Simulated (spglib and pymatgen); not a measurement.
Simulated powder pattern, Co Kα, λ = 1.79026 Å (kinematic, ideal powder, no thermal factors, no anomalous dispersion; the 14 strongest lines at most, above 1 %, up to 2θ = 90°):

```json
[
 {"2θ (°)": "41.55", "I/Imax (%)": "37"},
 {"2θ (°)": "44.49", "I/Imax (%)": "56"},
 {"2θ (°)": "45.62", "I/Imax (%)": "53"},
 {"2θ (°)": "46.67", "I/Imax (%)": "58"},
 {"2θ (°)": "46.69", "I/Imax (%)": "49"},
 {"2θ (°)": "46.81", "I/Imax (%)": "21"},
 {"2θ (°)": "47.16", "I/Imax (%)": "100"},
 {"2θ (°)": "47.97", "I/Imax (%)": "89"},
 {"2θ (°)": "49.87", "I/Imax (%)": "48"},
 {"2θ (°)": "56.60", "I/Imax (%)": "24"},
 {"2θ (°)": "57.54", "I/Imax (%)": "30"},
 {"2θ (°)": "62.04", "I/Imax (%)": "23"},
 {"2θ (°)": "69.09", "I/Imax (%)": "18"},
 {"2θ (°)": "79.83", "I/Imax (%)": "21"}
]
```

Problem. To which candidate does the pattern belong?
A. Ti4Cr2Ge5, Ibam (No. 72), a = 7.8566 Å, b = 16.5078 Å, c = 5.0471 Å, α = β = γ = 90.00°
B. TiGeRh, Ima2 (No. 46), a = 7.1378 Å, b = 11.3767 Å, c = 6.6220 Å, α = β = γ = 90.00°
C. Ti2Cr4Si5, Ibam (No. 72), a = 7.3822 Å, b = 15.6864 Å, c = 4.7552 Å, α = β = γ = 90.00°
D. CrCoGe, P6₃/mmc (No. 194), a = b = 4.1005 Å, c = 5.1042 Å, α = β = 90.00°, γ = 120.00°

Solution. A, Ti4Cr2Ge5, Ibam (No. 72), a = 7.8566 Å, b = 16.5078 Å, c = 5.0471 Å, α = β = γ = 90.00°

Other candidates: TiGeRh, DFT-relaxed, Materials Project mp-1208205; CrCoGe, DFT-relaxed, Materials Project mp-10394; Ti2Cr4Si5, DFT-relaxed, Materials Project mp-1208248.

Structure: Materials Project mp-1192266, relaxed with DFT. By spglib and pymatgen, symprec 0.01 Å.
